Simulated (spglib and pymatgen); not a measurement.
Space group Cm (No. 8); a = 6.3814 Å, b = 6.3773 Å, c = 4.5086 Å, α = 90.00°, β = 90.10°, γ = 90.00°

```json
[
 {"atom": "Ca", "site": "2a", "symmetry": "m", "x": "0.0009", "y": "0.5000", "z": "0.4874"},
 {"atom": "Tl", "site": "2a", "symmetry": "m", "x": "0.0082", "y": "0.0000", "z": "0.9939"},
 {"atom": "F", "site": "4b", "symmetry": "1", "x": "0.2495", "y": "0.2490", "z": "0.4831"},
 {"atom": "F", "site": "2a", "symmetry": "m", "x": "0.4885", "y": "0.0000", "z": "0.9869"}
]
```

Question: Decompose the zone-centre vibrations into irreducible representations and say which are IR or Raman active.

Answer: Point group m, 5 atoms in the primitive cell, 15 modes. Γ = 9A' + 6A''. Acoustic: 2A' + A''. IR active: 7A' + 5A''. Raman active: 7A' + 5A''. Silent: none. (Labels as in phonopy's character tables, standard setting.)

The structure is the DFT-relaxed one (GGA, GGA+U or r2SCAN) of Materials Project entry mp-1097061. (spglib and pymatgen; tolerance 0.01 Å.)
